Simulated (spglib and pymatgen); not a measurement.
An unreduced description of a crystal follows.

```yaml
crystal:
  lattice:
    - [4.28575, 2.99771, 0.00000]
    - [4.25262, 0.00000, 5.65122]
    - [0.03313, 0.00000, -5.65122]
  atoms:
    - { symbol: B, position: [0.79807, 0.85449, 0.04037] }
    - { symbol: B, position: [0.29807, 0.57559, 0.82447] }
    - { symbol: B, position: [0.29807, 0.87599, 0.64467] }
    - { symbol: B, position: [0.79807, 0.59139, 0.29087] }
    - { symbol: Mn, position: [0.79807, 0.34959, 0.40237] }
    - { symbol: Mn, position: [0.29807, 0.09159, 0.49097] }
    - { symbol: Mn, position: [0.29807, 0.34819, 0.25237] }
    - { symbol: W, position: [0.79807, 0.09709, 0.64817] }
```

**Question.** Find the space group, the conventional cell and the occupied Wyckoff positions.

**Answer.** Monoclinic, point group m, Pearson symbol mP8; the primitive cell holds 8 atoms. Sites, in one of the equivalent choices of origin:

Space group Pm (No. 6); a = 4.2858 Å, b = 2.9977 Å, c = 5.6513 Å, α = γ = 90.00°, β = 90.34°

| atom | site | symmetry | x | y | z |
|---|---|---|---|---|---|
| Mn | 1a | m | 0.8766 | 0.0000 | 0.1735 |
| Mn | 1b | m | 0.3752 | 0.5000 | 0.3221 |
| Mn | 1b | m | 0.1186 | 0.5000 | 0.8269 |
| B | 1a | m | 0.1184 | 0.0000 | 0.5268 |
| B | 1a | m | 0.3815 | 0.0000 | 0.0404 |
| B | 1b | m | 0.9030 | 0.5000 | 0.4576 |
| B | 1b | m | 0.6026 | 0.5000 | 0.9774 |
| W | 1a | m | 0.6241 | 0.0000 | 0.6752 |

Structure: Materials Project mp-1221797, relaxed with DFT. Analysis: spglib and pymatgen, 0.01 Å.
